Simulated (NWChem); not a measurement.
Isomers of C4H7N, each optimised at PBE0/def2-SVP with NWChem, gas phase unless a solvent is named. Flexible species stand in one conformer each, which need not be the lowest.  Relative energies count from the lowest isomer at each level and are electronic, without zero-point energy, on those geometries.

A: C(=CNC)=C
B: C[C@H](C#C)N
C: C#CCCN
D: C=C=CCN

| quantity | A | B | C | D |
|---|---|---|---|---|
| relative energy, B3LYP/def2-TZVP (kcal/mol) | 2.9 | 5.4 | 4.3 | 0.0 |
| relative energy, LDA (Slater exchange, VWN5)/def2-TZVP (kcal/mol) | 1.6 | 7.4 | 6.1 | 0.0 |
| SMD solvation free energy in water, PBE0/def2-SVP (kcal/mol) | -2.3 | -4.5 | -4.2 | -3.5 |
